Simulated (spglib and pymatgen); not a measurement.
**EuTiO3 in I4/mcm**

Space group I4/mcm (No. 140); a = b = 5.4811 Å, c = 7.8764 Å, α = β = γ = 90.00°

```csv
atom,site,symmetry,x,y,z
Eu,4b,-42m,0.0000,0.5000,0.2500
Ti,4c,4/m..,0.0000,0.0000,0.0000
O,4a,422,0.0000,0.0000,0.2500
O,8h,m.2m,0.2079,0.2921,0.0000
```

Task: How many optical modes are there at Γ, of which symmetry, and which show in IR and Raman spectra?

Result: Point group 4/mmm, 10 atoms in the primitive cell, 30 modes. Γ = A1g + 2A2g + B1g + 2B2g + 3Eg + A1u + 4A2u + B1u + 6Eu. Acoustic: A2u + Eu. IR active: 3A2u + 5Eu. Raman active: A1g + B1g + 2B2g + 3Eg. Silent: 2A2g + A1u + B1u. (Labels as in phonopy's character tables, standard setting.)

Task: State what symmetry allows for the dielectric, piezoelectric and elastic tensors.

Result: 
```
Quantity                                                                                Value
------------------------  -------------------------------------------------------------------
Point group                                                                             4/mmm
Centre of inversion                                                                       yes
Chiral (Sohncke) group                                                                     no
Spontaneous polarisation                                                            forbidden
Dielectric tensor                                       2 independent; non-zero ε11, ε22, ε33
Piezoelectric tensor                                                                 all zero
Elastic tensor            6 independent; non-zero C11, C12, C13, C22, C23, C33, C44, C55, C66
```

(Cartesian frame: a along x, b in the xy plane; Voigt indices.)

Coordinates from mp-1079111 of the Materials Project (computed, not measured). (spglib and pymatgen; tolerance 0.01 Å.)
